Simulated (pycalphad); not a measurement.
Source of the numbers: pycalphad with the COST 507 light-alloy database (1999); pressure 1 atm. These are 1990s assessments: newer ones move some temperatures and phases. Phase fractions are per mole of atoms.

**Question.** Give the equilibrium state of Al-6.53Ti (at.%) at 1075 K.

**Answer.** LIQUID, fraction 0.748, with 0.31 Ti at.%; AL3M_D022, fraction 0.252, with 25.0 Ti at.%.

**Question.** Give the equilibrium state of Al-6.53Ti (at.%) at 900 K.

**Answer.** 
```
T = 900.00 K, P = 101325 Pa, N = 1 mol of atoms
G = -43327 J/mol, H = 7759 J/mol, S = 56.76 J/(mol K)  (SER reference)
chemical potentials (J/mol): Al -35907, Ti -149543
phase             fraction      x(Al)      x(Ti)
FCC_A1              0.7569     0.9940     0.0060
AL3M_D022           0.2431     0.7500     0.2500
```

Database names, with the compositions (at.%) that they take in these runs: AL3M_D022: Al 75 Ti 25. FCC_A1 is fcc.
